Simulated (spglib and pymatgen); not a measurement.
```cif
data_Mo3Te8W
_chemical_formula_sum 'Te8 Mo3 W1'
_space_group_name_H-M_alt 'P3m1'
_space_group_IT_number 156
_space_group_name_Hall 'P 3 -2"'
_cell_length_a 3.55750
_cell_length_b 3.55750
_cell_length_c 40.07722
_cell_angle_alpha 90.000
_cell_angle_beta 90.000
_cell_angle_gamma 120.000
loop_
_atom_site_label
_atom_site_type_symbol
_atom_site_symmetry_multiplicity
_atom_site_Wyckoff_symbol
_atom_site_fract_x
_atom_site_fract_y
_atom_site_fract_z
_atom_site_occupancy
Te1 Te 1 c 0.66667 0.33333 0.32700 1
Te2 Te 1 c 0.66667 0.33333 0.70280 1
Te3 Te 1 a 0.00000 0.00000 0.04880 1
Te4 Te 1 a 0.00000 0.00000 0.42450 1
Te5 Te 1 a 0.00000 0.00000 0.13910 1
Te6 Te 1 a 0.00000 0.00000 0.51480 1
Te7 Te 1 c 0.66667 0.33333 0.23660 1
Te8 Te 1 c 0.66667 0.33333 0.61220 1
Mo1 Mo 1 c 0.66667 0.33333 0.09390 1
Mo2 Mo 1 c 0.66667 0.33333 0.46970 1
Mo3 Mo 1 a 0.00000 0.00000 0.28180 1
W1 W 1 a 0.00000 0.00000 0.65750 1
```

**Question.** Decompose the zone-centre vibrations into irreducible representations and say which are IR or Raman active.

**Answer.** Point group 3m, 12 atoms in the primitive cell, 36 modes. Γ = 12A1 + 12E. Acoustic: A1 + E. IR active: 11A1 + 11E. Raman active: 11A1 + 11E. Silent: none. (Labels as in phonopy's character tables, standard setting.)

**Question.** Which tensor components does the point group allow?

**Answer.** 
| Quantity | Result |
|---|---|
| Point group | 3m |
| Centre of inversion | no |
| Chiral (Sohncke) group | no |
| Spontaneous polarisation | allowed, components z |
| Dielectric tensor | 2 independent; non-zero ε11, ε22, ε33 |
| Piezoelectric tensor | 4 independent; non-zero d15, d16, d21, d22, d24, d31, d32, d33 |
| Elastic tensor | 6 independent; non-zero C11, C12, C13, C14, C22, C23, C24, C33, C44, C55, C56, C66 |

(Cartesian frame: a along x, b in the xy plane; Voigt indices.)

The structure is the DFT-relaxed one (GGA, GGA+U or r2SCAN) of Materials Project entry mp-1030331. Analysis: spglib and pymatgen, 0.01 Å.
